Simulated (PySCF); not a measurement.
Gas-phase reaction: 2 CH3CCl3 + 3 C4H8 (isobutene) = 6 CHCl + 2 CH3C(CH3)2CH3

Computed with PySCF and rigid-rotor harmonic-oscillator thermochemistry at 1 bar. † marks an energy on the PBE0/def2-TZVP geometry and frequencies. CCSD(T) freezes the core. All species are closed-shell singlets. CCSD(T) isn't extrapolated to the basis-set limit. The harmonic model lacks anharmonicity and excited electronic states, which grow with temperature; levels with a mode under 35 cm⁻¹ are left out. Internal rotation in CH3CCl3, C4H8 (isobutene), CH3C(CH3)2CH3 is treated as a harmonic vibration of one conformer, which makes the entropy rough. Warning, large T1 diagnostic: CHCl (CCSD(T)/def2-SVP†).

ΔH° and ΔS° at 298 K: CCSD(T)/def2-SVP† 1950 kJ, 511 J/K; HF/def2-TZVP† 1720 kJ, 511 J/K; PBE0/def2-SVP† 2088 kJ, 511 J/K; LDA/def2-TZVP† 2195 kJ, 511 J/K.

Q: With the heat capacities included, give log10 K (1 bar) at 500, 800, 1400, 1800, 2500 K from CCSD(T)/def2-SVP†, HF/def2-TZVP†, PBE0/def2-SVP†, LDA/def2-TZVP†.

A: 
```tsv
T (K)	CCSD(T)/def2-SVP†	HF/def2-TZVP†	PBE0/def2-SVP†	LDA/def2-TZVP†
500	-177.0	-152.9	-191.3	-202.6
800	-100.6	-85.6	-109.6	-116.6
1400	-46.4	-37.8	-51.6	-55.6
1800	-30.5	-23.9	-34.5	-37.7
2500	-15.1	-10.3	-18.0	-20.3
```
